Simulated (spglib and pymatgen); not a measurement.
A powder of Zr2TlC is hexagonal.

Simulated powder pattern, Cu Kα1, λ = 1.54056 Å (kinematic, ideal powder, no thermal factors, no anomalous dispersion; the 18 strongest lines at most, above 1 %, up to 2θ = 90°):

| 2θ (°) | I/Imax (%) |
|---|---|
| 11.80 | 15 |
| 23.72 | 6.5 |
| 30.51 | 22 |
| 31.10 | 12 |
| 32.81 | 4.6 |
| 35.51 | 100 |
| 35.91 | 20 |
| 43.15 | 4.3 |
| 47.82 | 16 |
| 52.93 | 3.2 |
| 54.22 | 21 |
| 59.99 | 3.2 |
| 63.50 | 2.8 |
| 64.29 | 18 |
| 66.50 | 16 |
| 66.76 | 20 |
| 75.16 | 4.1 |
| 88.94 | 7.8 |

Task: Index the lines and give the lattice centring and cell parameters.

Result: Centring P, a = b = 3.381 Å, c = 14.990 Å, α = β = 90.00°, γ = 120.00°. Lines: 11.80° (0002), 23.72° (0004), 30.51° (1 0 -1 0), 31.10° (1 0 -1 1), 32.81° (1 0 -1 2), 35.51° (1 0 -1 3), 35.91° (0006), 43.15° (1 0 -1 5), 47.82° (1 0 -1 6), 52.93° (1 0 -1 7), 54.22° (1 1 -2 0), 59.99° (1 1 -2 4), 63.50° (2 0 -2 0), 64.29° (1 0 -1 9), 66.50° (2 0 -2 3), 66.76° (1 1 -2 6), 75.16° (2 0 -2 6), 88.94° (2 0 -2 9). The structure behind the pattern has space group P6₃/mmc (No. 194); the lines alone need not fix it.

The structure is the DFT-relaxed one (GGA, GGA+U or r2SCAN) of Materials Project entry mp-1025524. Analysis: spglib and pymatgen, 0.01 Å.
